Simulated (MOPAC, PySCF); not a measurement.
C₃H₄O, SMILES `C=CC=O` (C–C–C–O torsion 180°), neutral singlet in the gas phase. 

Cartesian coordinates (Å):
SMILES: C=CC=O
```xyz
8

C     -1.1909     0.1630    -0.1834
C     -0.1066    -0.4397     0.2871
C      1.2332     0.1092     0.0036
O      2.2579    -0.3798     0.3960
H     -1.1064     1.0646    -0.7808
H     -2.1881    -0.2114     0.0047
H     -0.1470    -1.3408     0.8874
H      1.2383     1.0298    -0.6133
```
Charge 0, spin multiplicity 1.

All levels are single points at this geometry (M06-2X/def2-TZVP); Pople sets use spherical d functions. Orbital energies aren't observables, and empty levels follow the basis.

B3LYP/6-311+G** in PySCF gives gap (eV) = 5.25.

Problem. Estimate the gap (eV) from each of these levels: M06-2X/def2-TZVP in PySCF; B3LYP/6-31G* in PySCF; HF/3-21G in PySCF; HF/6-31G* in PySCF; AM1 in MOPAC.

Solution. 
```json
[
 {"level": "M06-2X/def2-TZVP in PySCF", "gap (eV)": "8.39"},
 {"level": "B3LYP/6-31G* in PySCF", "gap (eV)": "5.32"},
 {"level": "HF/3-21G in PySCF", "gap (eV)": "13.43"},
 {"level": "HF/6-31G* in PySCF", "gap (eV)": "13.42"},
 {"level": "AM1 in MOPAC", "gap (eV)": "10.63"}
]
```
